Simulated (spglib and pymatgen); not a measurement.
```
CELL_PARAMETERS angstrom
      0.00000     4.51872     4.51872
      4.51872     0.00000     4.51872
      4.51872     4.51872     0.00000
ATOMIC_POSITIONS crystal
  K  0.50000 0.50000 0.50000
  Cs 0.25000 0.25000 0.25000
  Cs 0.75000 0.75000 0.75000
  Co 0.00000 0.00000 0.00000
  F  0.20900 0.79100 0.20900
  F  0.79100 0.20900 0.79100
  F  0.20900 0.79100 0.79100
  F  0.79100 0.20900 0.20900
  F  0.20900 0.20900 0.79100
  F  0.79100 0.79100 0.20900
```

### Question
Give the reciprocal lattice vectors (with 2π) and the volume of the Brillouin zone.

### Answer
rows in 1/Å:
```
-0.6952   0.6952   0.6952
 0.6952  -0.6952   0.6952
 0.6952   0.6952  -0.6952
```

Zone volume 1.344 Å⁻³.

### Question
Reduce the Γ-centred 6×6×6 Monkhorst–Pack mesh by symmetry and time reversal: how many points are left?

### Answer
16 of 216.

Coordinates from mp-540729 of the Materials Project (computed, not measured). (spglib and pymatgen; tolerance 0.01 Å.)
